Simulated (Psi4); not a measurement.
Complex: AsH3 (SMILES [AsH3]) (first 4 atoms) with C3H8 (SMILES CCC); geometry from B3LYP-D3(BJ)/def2-TZVP, rigid monomers moved along the line of their centres of mass till As1···C6 is 6.73 Å.
(charge 0, multiplicity 1):
```json
[
 {"atom": "As", "x (Å)": "-0.3378", "y (Å)": "-0.1415", "z (Å)": "-0.3731"},
 {"atom": "H", "x (Å)": "0.0443", "y (Å)": "0.0141", "z (Å)": "-1.8420"},
 {"atom": "H", "x (Å)": "0.7288", "y (Å)": "-1.2070", "z (Å)": "-0.1492"},
 {"atom": "H", "x (Å)": "0.6085", "y (Å)": "0.9752", "z (Å)": "0.0512"},
 {"atom": "C", "x (Å)": "0.8952", "y (Å)": "-0.7606", "z (Å)": "7.6466"},
 {"atom": "C", "x (Å)": "0.4058", "y (Å)": "-0.2020", "z (Å)": "6.3132"},
 {"atom": "C", "x (Å)": "-0.4392", "y (Å)": "1.0584", "z (Å)": "6.4733"},
 {"atom": "H", "x (Å)": "1.4975", "y (Å)": "-1.6604", "z (Å)": "7.5082"},
 {"atom": "H", "x (Å)": "1.5075", "y (Å)": "-0.0273", "z (Å)": "8.1775"},
 {"atom": "H", "x (Å)": "0.0544", "y (Å)": "-1.0181", "z (Å)": "8.2955"},
 {"atom": "H", "x (Å)": "-0.1775", "y (Å)": "-0.9663", "z (Å)": "5.7909"},
 {"atom": "H", "x (Å)": "1.2667", "y (Å)": "0.0150", "z (Å)": "5.6737"},
 {"atom": "H", "x (Å)": "-0.7868", "y (Å)": "1.4338", "z (Å)": "5.5093"},
 {"atom": "H", "x (Å)": "-1.3195", "y (Å)": "0.8631", "z (Å)": "7.0907"},
 {"atom": "H", "x (Å)": "0.1321", "y (Å)": "1.8547", "z (Å)": "6.9567"}
]
```

Computed with SAPT0/aug-cc-pVDZ (Psi4).

### Question
Which attractive term is largest, and how does the interaction split up?

### Answer
electrostatics 0.0, exchange 0.0, induction 0.0, dispersion -0.3, total -0.3 kJ/mol; the largest attraction is dispersion.
